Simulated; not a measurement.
Checking a run of the program on a (100) slab of ScAl3 (parent structure as set up here; 8 atoms in the cell). The aim is a self-consistent single point with DFT, PBE, plane waves, default PAW files.

Cell that was meant: a = 4.9766 Å, b = 7.0379 Å, c = 15.2785 Å, α = 90.00°, β = 90.00°, γ = 135.00°.

Part of the input:

```yaml
# Al3Sc
crystal:
  lattice:
    - [2.63348600, 0.00000000, 0.00000000]
    - [-2.63348600, 2.63348600, 0.00000000]
    - [0.00000000, 0.00000000, 8.08503400]
  atoms:
    - { symbol: Al, position: [0.00000000, 0.00000000, 0.44241900] }
    - { symbol: Al, position: [0.50000000, 0.50000000, 0.32725700] }
```

The program printed (abridged):

```
WARN dft: RAYON_NUM_THREADS=1 ignored (pool sized by the plan → 1); use --threads N
Pseudopotentials: kind: paw
   [... lines left out ...]
Bands: 28, of which v1, the nominal top of the filled ones, is band 20 counted from 1 (19 counted from 0)
Symmetry: 8 space group operations
Space group: P4mm (ITA 99), of the structure as read, at distance tolerance 3.8e-5 Å
k-points: 15 of 81
Initial density: superposition of atomic densities (neutral atoms: chi_scale 0, normalization atom), corrected by the library's trained network
Initial wavefunctions: pseudopotential atomic-orbital guess
Eigensolver: davidson
Functional: x = pbe(κ = 0.804, μ = 0.2195149727645171), c = pbe(β = 0.06672455060314922)
SCF iter   1: F=—  HF=-8718.904038 eV  |F-HF|=—  |Δ(HF+E_count)|=         —  Δρ=1.42e0  dr2=7.66e3  ethr=1.77e-3  p=4.776 e·Å  D=1.54e1 V/Å  ΔV_dip=-124.61 eV  dr2_dipole=6.29e3  V_vac-E_F(+/−)=-21.98/107.08 eV  ⟨swp⟩=91.0  Hψ=20951  notcnv=0  defer=65
all-band conjugate gradients solve this SCF's bands
efield: sawtooth ramp at fractional position 0.9500 (placed from the atoms, in the widest stretch of the axis that holds none …
   [... lines left out ...]
WARN: efield: at this solve's end the planar-averaged density reaches 1.10e-1 e/Å³ inside the ramp window [0.8263, 0.1737] (bound 1e-5 e/Å³) …
SCF 1 converged in 19 iterations: F = -7284.677270 eV  dr2 = 3.64e-8
the forces of this run sum to 4.491e-2 eV/Å along one axis, over √8 times 1.000e-2 eV/Å (the walk's relax.f_tol, or that key's default on a run that moves no …
Free energy (F): -7284.677270 eV
Internal energy: -7284.662039 eV  (E = F + TS)
E sigma→0 (E₀):  -7284.669655 eV
Entropy (-TS):   -0.015231 eV (-1.904 meV/atom)
Fermi energy:    21.327656 eV
Dipole field:    D = -0.087211 V/Å  (p = -0.027024 e·Å, saw-weighted, corrected)
Work function:   Φ+ = withheld (plateau slope 9.4e0 eV/Å)   Φ− = withheld (plateau slope 9.7e0 eV/Å)
   [... lines left out ...]
Levels:          The Fermi level and band energies are counted from a zero that moves with the ramp; work functions are not
   [... lines left out ...]
  atom   3  Al    -0.00000000     0.00000000   -56.59425196
  atom   4  Al     0.00000000     0.00000000    61.36532237
  atom   5  Al     0.00000000     0.00000000    11.22283381
  atom   6  Al     0.00000000     0.00000000    11.22283381
  atom   7  Sc     0.00000000    -0.00000000    45.34756679
  atom   8  Sc    -0.00000000    -0.00000000    -7.42920840
```

Problem. Is anything amiss in this input, and did it matter?

Solution. The run is not sound. The fault is this: lattice multiplied by the bohr radius once too often. 1 bohr is 0.529 Å, so a mix-up scales every length by 1.89 or 0.529 and the volume by 6.75 or 0.148. To fix it, give the lengths in the unit that the key or card expects. The run converged in 19 iterations without an error; against the sound input the free energy rises by 26.1 eV/atom and the largest force goes from 0.768 to 61.37 eV/Å.

An input that runs soundly differs in these lines (not the only fix; some lines may just follow from the change or write a value another way):
```diff
-    - [2.63348600, 0.00000000, 0.00000000]
-    - [-2.63348600, 2.63348600, 0.00000000]
-    - [0.00000000, 0.00000000, 8.08503400]
+    - [4.97656800, 0.00000000, 0.00000000]
+    - [-4.97656800, 4.97656800, 0.00000000]
+    - [0.00000000, 0.00000000, 15.27850000]
```

With that input, the run converged in 8 iterations: free energy E − TS (on the zero of these files) -7493.3558 eV; Fermi level (on the code's own zero) 1.29 eV; largest force (vector length) 0.768 eV/Å (DFT, PBE, plane waves, default PAW files).

On the sound input: the starting cell was generated: these elements placed on a structure prototype, without a prior relaxation; it need not be a known phase or ordering of this composition. The slab is cut from that crystal, and its faces are unrelaxed.

Keys are those of the program.
